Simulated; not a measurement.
CAlFN, SMILES `[C-]#[N+][Al-][F]` (lower singlet) (charge -1, multiplicity 1). This singlet lies 1.79 eV below the relaxed triplet at the level frozen-core CCSD(T)/aug-cc-pVTZ // PBE0-D3(BJ)/def2-TZVPD.

Cartesian coordinates (Å):
```xyz
4

C     -1.9487    -0.2645     0.2828
N     -0.8294    -0.0047     0.0673
Al     0.8997     0.7933    -0.4422
F      1.8785    -0.5241     0.0573
```
Charge -1, spin multiplicity 1.

Frozen-core energies in aug-cc-pVDZ from the program at a geometry from PBE0-D3(BJ)/def2-TZVPD; the HF reference has <S^2> = 0.00 (restricted, and unstable towards unrestricted orbitals) and the T1 diagnostic is 0.018.

```
level    energy (Ha)
-------  -----------
HF        -433.81616
MP2       -434.36663
CCSD      -434.38393
CCSD(T)   -434.40562
```

**Question.** Estimate the energies of CCSDT and CCSDT(Q), and give each level's difference from CCSDT(Q).

**Answer.** 
```tsv
level	energy (Ha)	difference from CCSDT(Q) (mHa)
MP2	-434.36663	41.55
CCSD	-434.38393	24.26
CCSD(T)	-434.40562	2.56
CCSDT	-434.40625	1.94
CCSDT(Q)	-434.40819	0.00
```
